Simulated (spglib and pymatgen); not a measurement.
Simulated powder pattern, Cu Kα, λ = 1.54184 Å (kinematic, ideal powder, no thermal factors, no anomalous dispersion; the 14 strongest lines at most, above 1 %, up to 2θ = 90°):

```csv
2θ (°),I/Imax (%)
21.06,7.9
23.26,15
25.83,10
30.48,100
31.07,24
32.14,21
45.13,6.6
45.31,23
53.11,7.5
53.81,7.2
54.91,19
55.81,7.1
56.27,18
74.43,7.8
```

**Question.** Which structure gives this pattern?
A. SbPbBrO2, Cmcm (No. 63), a = 5.7572 Å, b = 12.9228 Å, c = 5.5699 Å, α = β = γ = 90.00°
B. HPbBrO, Pnma (No. 62), a = 7.5047 Å, b = 4.1486 Å, c = 10.1790 Å, α = β = γ = 90.00°
C. BiPbBrO2, I4mm (No. 107), a = b = 4.0099 Å, c = 13.1932 Å, α = β = γ = 90.00°
D. YSb(PbO3)2, C2/m (No. 12), a = 10.1776 Å, b = 5.9117 Å, c = 6.0063 Å, α = γ = 90.00°, β = 125.12°

**Answer.** A, SbPbBrO2, Cmcm (No. 63), a = 5.7572 Å, b = 12.9228 Å, c = 5.5699 Å, α = β = γ = 90.00°

Other candidates: HPbBrO, DFT-relaxed, Materials Project mp-643727; YSb(PbO3)2, DFT-relaxed, Materials Project mp-1078392; BiPbBrO2, DFT-relaxed, Materials Project mp-1227444.

Structure: Materials Project mp-1206466, relaxed with DFT. Worked out with spglib and pymatgen to 0.01 Å.
